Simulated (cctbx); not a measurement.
# Lattice, Laue class and space group of a new crystal

Cell: a = 9.1770 Å, b = 9.1770 Å, c = 9.1140 Å, α = 90.00°, β = 90.00°, γ = 90.00°. Expected content of the cell: Sn4 O48 N16 Li4.

Simulated single-crystal data (cctbx): Mo Kα, λ = 0.71073 Å, to d = 0.84 Å, 50 % of the full sphere, strongest reflection 70000 counts, noise from counting, a 2 % proportional error and a noise floor of 15 counts (s.d.); no absorption.

Tests on the unmerged data give:

```text
2731 reflections to d = 0.841 A
centring   violations  <I/sigma> of those
    A        542 of  1355     13.8
    B        545 of  1367     13.7
    C        425 of  1374      6.1
    I        449 of  1366      6.3
    R        754 of  1822     13.8
    F        756 of  2048     11.2
Laue class    unique    Rint  (classes that these axes allow; Friedel mates merged)
P -1             2034   0.014
P 1 2/m 1        1334   0.015
P 1 1 2/m        1320   0.015
P 2/m 1 1        1329   0.015
P m m m           796   0.016
P 4/m             721   0.017
P 4/m m m         444   0.018
space group    extra absences  I>4sigma  <I/sigma>
P 4 2 2                 0          0         -  acentric
P 4 21 2                8          0       0.2  acentric
P 42 2 2                4          0       0.0  acentric
P 42 21 2              12          0       0.1  acentric
P 4 m m                 0          0         -  acentric
P 42 n m              191          0      -0.1  acentric
P -4 2 m                0          0         -  acentric
P -4 21 m               8          0       0.2  acentric
P -4 m 2                0          0         -  acentric
P -4 n 2              191          0      -0.1  acentric
P 4/m m m               0          0         -  centric
P 4/n m m :1           81          0      -0.0  centric
P 4/n m m :2           81          0      -0.0  centric
P 42/n n m :1         264          0      -0.1  centric
P 42/n n m :2         264          0      -0.1  centric
P 42/m n m            191          0      -0.1  centric
Wilson B = 0.65 A^2   <|E^2-1|> = 1.100 (0.968 centric, 0.736 acentric)   E^2>4: 3.2 %
shell (A)         n   <I/sigma>
 9.18 - 1.68     70     31.2
 1.68 - 1.33     54     35.5
 1.33 - 1.17     54     35.1
 1.17 - 1.06     59     36.3
 1.06 - 0.98     52     33.6
 0.98 - 0.93     47     26.9
 0.93 - 0.88     55     33.9
 0.88 - 0.84     53     29.2
```

**Question.** What are the lattice type, the Laue class and the likely space group?

Every centring test has many violations, so the lattice is primitive.

Rint stays low (0.014 to 0.018) up to P 4/m m m, the highest class in these axes.

16 settings pass the absence test. The most absences obeyed, 264, belong to P 42/n n m alone.

⟨|E²−1|⟩ = 1.100 leans to a centrosymmetric structure. The Wilson B of 0.65 Å² means U ≈ 0.0082 Å².

The true group is P4_2/nnm (no. 134, origin choice 1), Laue class 4/mmm, centrosymmetric. The tables fix it.

This is a model crystal, built by substitution and not relaxed, with assumed displacement parameters.

Measured cost: 0.3 s on 1 thread of Arm Neoverse V2, shared host (cctbx, space-group search, LiSnN4O12).

[Logs are printed without paths, hosts, clocks, repeated set-up lines and the standing remarks that a program may print on its own settings, such as how far it seeks lower states.]
